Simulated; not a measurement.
Pair distribution function (total) of Al (fcc), cell Al108, begun in the crystal structure [in the run: it stayed crystalline; mean temperature 481 K (target 470 K); density 2.62 g/cm³, volume +3 % from the start crystal's; one k-point, which a denser mesh shifts by 0.1 GPa in pressure and 0.03 eV/Å in forces], from MD at 481 K. Computed with PBE (plane waves, PAW). Volume per atom 17.08 Å³, mean pressure 0.0 GPa.

(r (Å), g(r)): (1.86, 0.00); (1.90, 0.00); (1.94, 0.00); (1.98, 0.00); (2.02, 0.00); (2.06, 0.00); (2.10, 0.00); (2.14, 0.00); (2.18, 0.00); (2.22, 0.00); (2.26, 0.00); (2.30, 0.00); (2.34, 0.00); (2.38, 0.00); (2.42, 0.01); (2.46, 0.01); (2.50, 0.05); (2.54, 0.18); (2.58, 0.44); (2.62, 0.96); (2.66, 1.72); (2.70, 2.69); (2.74, 3.67); (2.78, 4.56); (2.82, 5.13); (2.86, 5.40); (2.90, 5.13); (2.94, 4.58); (2.98, 3.86); (3.02, 3.21); (3.06, 2.35); (3.10, 1.75); (3.14, 1.13); (3.18, 0.81); (3.22, 0.48); (3.26, 0.30); (3.30, 0.19); (3.34, 0.10); (3.38, 0.06); (3.42, 0.03); (3.46, 0.02); (3.50, 0.01); (3.54, 0.02); (3.58, 0.02); (3.62, 0.05); (3.66, 0.08); (3.70, 0.13); (3.74, 0.19); (3.78, 0.28); (3.82, 0.39); (3.86, 0.49); (3.90, 0.65); (3.94, 0.78); (3.98, 0.92); (4.02, 1.02); (4.06, 1.09); (4.10, 1.07); (4.14, 1.01); (4.18, 0.90); (4.22, 0.81); (4.26, 0.65); (4.30, 0.52); (4.34, 0.38); (4.38, 0.29); (4.42, 0.20); (4.46, 0.14); (4.50, 0.12); (4.54, 0.13); (4.58, 0.18); (4.62, 0.29); (4.66, 0.43); (4.70, 0.66); (4.74, 1.00); (4.78, 1.34); (4.82, 1.75); (4.86, 2.19); (4.90, 2.56); (4.94, 2.86); (4.98, 2.93); (5.02, 2.94); (5.06, 2.77); (5.10, 2.50); (5.14, 2.15); (5.18, 1.73); (5.22, 1.34); (5.26, 0.99); (5.30, 0.71); (5.34, 0.50); (5.38, 0.38); (5.42, 0.30)

Q: From the above, determine where the first shell ends and the number of neighbours in it.

A: first minimum near 3.5 Å (g down to about 0.01); 12.0 neighbours in the shell, from n = 4πρ∫r²g(r)dr.
